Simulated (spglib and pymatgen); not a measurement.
Space group Cmce (No. 64); a = 18.5469 Å, b = 8.1442 Å, c = 8.1451 Å, α = β = γ = 90.00°

```
atom  site  symmetry       x       y       z
----  ----  --------  ------  ------  ------
Y       4a     2/m..  0.0000  0.0000  0.0000
Y       8e       .2.  0.2500  0.2464  0.2500
Si      8d       2..  0.2953  0.0000  0.0000
Si      8f       m..  0.0000  0.1668  0.3333
Si     16g         1  0.1171  0.4939  0.2285
Si     16g         1  0.1171  0.2710  0.0070
Ru      8d       2..  0.1690  0.0000  0.0000
Ru      8f       m..  0.0000  0.3725  0.1274
```

Q: How many optical modes are there at Γ, of which symmetry, and which show in IR and Raman spectra?

A: Point group mmm, 38 atoms in the primitive cell, 114 modes. Γ = 13Ag + 14B1g + 13B2g + 14B3g + 12Au + 18B1u + 17B2u + 13B3u. Acoustic: B1u + B2u + B3u. IR active: 17B1u + 16B2u + 12B3u. Raman active: 13Ag + 14B1g + 13B2g + 14B3g. Silent: 12Au. (Labels as in phonopy's character tables, standard setting.)

Q: Can this crystal be polar, piezoelectric or chiral, and how many independent tensor components has it?

A: 
| Quantity | Value |
|---|---|
| Point group | mmm |
| Centre of inversion | yes |
| Chiral (Sohncke) group | no |
| Spontaneous polarisation | forbidden |
| Dielectric tensor | 3 independent; non-zero ε11, ε22, ε33 |
| Piezoelectric tensor | all zero |
| Elastic tensor | 9 independent; non-zero C11, C12, C13, C22, C23, C33, C44, C55, C66 |

(Cartesian frame: a along x, b in the xy plane; Voigt indices.)

Structure: Materials Project mp-1201499, relaxed with DFT. Analysis: spglib and pymatgen, 0.01 Å.
